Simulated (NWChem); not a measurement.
System meant: C2H4ClFSi; SMILES C=C(Cl)[SiH2]F

Here is an NWChem input.

```
start job
memory heap 200 mb stack 900 mb global 1100 mb
geometry units angstroms noautoz
  C     -1.767883     0.386248     0.000000
  C     -0.434417     0.413861     0.000000
  Cl     0.453517     1.917502     0.000000
  Si     0.683968    -1.084264     0.000000
  F     -0.278331    -2.396850     0.000000
  H     -2.279555    -0.580471     0.000000
  H     -2.374343     1.296767     0.000000
  H      1.523775    -1.105541    -1.226504
  H      1.523775    -1.105541     1.226504
end
basis spherical
  * library def2-svp
end
dft
  odft
  mult 2
  xc b3lyp
  iterations 150
  mulliken
end
task dft energy
```

End of the output:

```
 Summary of "ao basis" -> "ao basis" (spherical)
 ------------------------------------------------------------------------------
       Tag                 Description            Shells   Functions and Types
 ---------------- ------------------------------  ------  ---------------------
 C                          def2-svp                 6       14   3s2p1d
 Cl                         def2-svp                 8       18   4s3p1d
 Si                         def2-svp                 8       18   4s3p1d
 F                          def2-svp                 6       14   3s2p1d
 H                          def2-svp                 3        5   2s1p

 Summary of "ao basis" -> "ao basis" (spherical)
 ------------------------------------------------------------------------------
       Tag                 Description            Shells   Functions and Types
 ---------------- ------------------------------  ------  ---------------------
 C                          def2-svp                 6       14   3s2p1d
 Cl                         def2-svp                 8       18   4s3p1d
 Si                         def2-svp                 8       18   4s3p1d
 F                          def2-svp                 6       14   3s2p1d
 H                          def2-svp                 3        5   2s1p

      Symmetry analysis of basis
      --------------------------

        a'         69
        a"         29

  number of electrons :                   56
  multiplicity        :                    2
 ------------------------------------------------------------------------
  no. of electrons and multiplicity not compatible                  56
 ------------------------------------------------------------------------
 ------------------------------------------------------------------------
  current input line :
    24: task dft energy
 ------------------------------------------------------------------------
 ------------------------------------------------------------------------
 There is an error in the input file
 ------------------------------------------------------------------------
 For more information see the NWChem manual at https://nwchemgit.github.io

0: no. of electrons and multiplicity not compatible:Received an Error in Communication
```

Can this run be used? If not, why, and what is the fix?

The input was rejected before any calculation. Cause: the multiplicity doesn't fit the number of electrons (an even count wants an odd multiplicity, and the reverse). This input runs:
```
start job
memory heap 200 mb stack 900 mb global 1100 mb
geometry units angstroms noautoz
  C     -1.767883     0.386248     0.000000
  C     -0.434417     0.413861     0.000000
  Cl     0.453517     1.917502     0.000000
  Si     0.683968    -1.084264     0.000000
  F     -0.278331    -2.396850     0.000000
  H     -2.279555    -0.580471     0.000000
  H     -2.374343     1.296767     0.000000
  H      1.523775    -1.105541    -1.226504
  H      1.523775    -1.105541     1.226504
end
basis spherical
  * library def2-svp
end
dft
  xc b3lyp
  iterations 150
  mulliken
end
task dft energy
```
It converges to -927.84733 Ha (B3LYP/def2-SVP).
